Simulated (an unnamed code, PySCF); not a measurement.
Isomers of C3H6O: 1 is O=C(C)C, 2 is CCC=O; one conformer of each (the lowest of an xTB search), B3LYP-D3(BJ)/def2-TZVP minima.
Isomer 1 (charge 0, multiplicity 1):
```json
[
 {"atom": "C", "x (Å)": "-1.2678", "y (Å)": "-0.1527", "z (Å)": "0.2151"},
 {"atom": "C", "x (Å)": "-0.0125", "y (Å)": "0.6373", "z (Å)": "-0.0827"},
 {"atom": "C", "x (Å)": "1.2738", "y (Å)": "-0.1537", "z (Å)": "-0.1756"},
 {"atom": "O", "x (Å)": "-0.0358", "y (Å)": "1.8359", "z (Å)": "-0.2379"},
 {"atom": "H", "x (Å)": "-1.4326", "y (Å)": "-0.9038", "z (Å)": "-0.5616"},
 {"atom": "H", "x (Å)": "-1.1593", "y (Å)": "-0.6923", "z (Å)": "1.1594"},
 {"atom": "H", "x (Å)": "-2.1249", "y (Å)": "0.5143", "z (Å)": "0.2686"},
 {"atom": "H", "x (Å)": "1.4643", "y (Å)": "-0.6730", "z (Å)": "0.7672"},
 {"atom": "H", "x (Å)": "1.1902", "y (Å)": "-0.9217", "z (Å)": "-0.9488"},
 {"atom": "H", "x (Å)": "2.1046", "y (Å)": "0.5098", "z (Å)": "-0.4036"}
]
```
Isomer 2 (charge 0, multiplicity 1):
| atom | x (Å) | y (Å) | z (Å) |
|---|---|---|---|
| C | -1.0432 | 0.5664 | -0.0290 |
| C | 0.0014 | -0.4848 | 0.3125 |
| C | 1.3581 | -0.2335 | -0.2873 |
| O | 1.6400 | 0.7056 | -0.9853 |
| H | -1.1898 | 0.6331 | -1.1070 |
| H | -0.7309 | 1.5517 | 0.3170 |
| H | -1.9995 | 0.3245 | 0.4352 |
| H | 0.1467 | -0.5773 | 1.3962 |
| H | -0.3076 | -1.4863 | -0.0125 |
| H | 2.1248 | -0.9993 | -0.0398 |

No zero-point or thermal terms.

Rows in STO-3G carry no dispersion term and start afresh at each structure.

The values were computed with the unnamed code with Gaussian orbitals; PySCF for STO-3G rows, the dispersion terms. Values without a source in brackets are computed.

Task: Predict the electronic energy of isomer 2 less that of isomer 1 from HF/STO-3G.

Result: 0.28 eV
